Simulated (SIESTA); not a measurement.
**Parameter sweep on MgCd2 (Cmcm, 6 atoms in the cell)**

```
MgCd2
1.0
    4.56163    -2.67499     0.00000
    4.56163     2.67499     0.00000
    0.00000     0.00000     5.14767
Mg Cd
2 4
Direct
  0.32214   0.67786   0.75000
  0.67786   0.32214   0.25000
  0.66089   0.00601   0.75000
  0.33911   0.99399   0.25000
  0.00601   0.66089   0.25000
  0.99399   0.33911   0.75000
```

Base run A: SIESTA with LDA PW92, numerical atomic orbitals TZP, PseudoDojo LDA standard norm-conserving potentials (rewritten from UPF to PSML), self-consistent single point.

Its settings: XC.functional = LDA; XC.authors = PW92; potentials = PseudoDojo LDA standard; PAO.BasisSize = TZP; PAO.EnergyShift = 0.01 Ry; MeshCutoff = 350 Ry; kgrid.MonkhorstPack = 6 6 5; OccupationFunction = FD; ElectronicTemperature = 0.05 eV; MaxSCFIterations = 150; SCF.Mixer.Method = Pulay; SCF.Mixer.Weight = 0.1; SCF.Mixer.History = 6; SCF.DM.Tolerance = 1.0E-04.

The starting cell comes from a database of computed structures (which also holds hypothetical and non-ambient phases and stackings), without a prior relaxation at this level. Values carry the incompleteness of an atom-centred basis. In the base run, with a pressure of about -8 GPa the cell is away from its equilibrium volume at this level.

ΔF is the free energy per atom less that of run A. 

Run A gave: pressure (GPa) -7.62; largest force (eV/Å) 0.108; iterations 11.

Runs:
- B: MaxSCFIterations, SCF.Mixer.History = 300, 1
- C: MaxSCFIterations, SCF.Mixer.History = 300, 2
- D: MaxSCFIterations, SCF.Mixer.History = 300, 3
- E: MaxSCFIterations, SCF.Mixer.History = 300, 5
- F: MaxSCFIterations, SCF.Mixer.History = 300, 10
- G: MaxSCFIterations, SCF.Mixer.History = 300, 15

Question: Which runs reach the base run's state, and which is quickest in iterations?

Answer: Runs B, C, D, E, F, G gave the same state as A (within 1 meV/atom). The fewest iterations to that state were 10 (E); the most were 24.

| run | ΔF (meV/atom) | pressure (GPa) | largest force (eV/Å) | iterations |
|---|---|---|---|---|
| A | 0.00 | -7.62 | 0.108 | 11 |
| B | 0.00 | -7.62 | 0.108 | 24 |
| C | 0.00 | -7.62 | 0.108 | 24 |
| D | 0.00 | -7.62 | 0.108 | 17 |
| E | 0.00 | -7.62 | 0.108 | 10 |
| F | 0.00 | -7.62 | 0.108 | 11 |
| G | 0.00 | -7.62 | 0.108 | 11 |
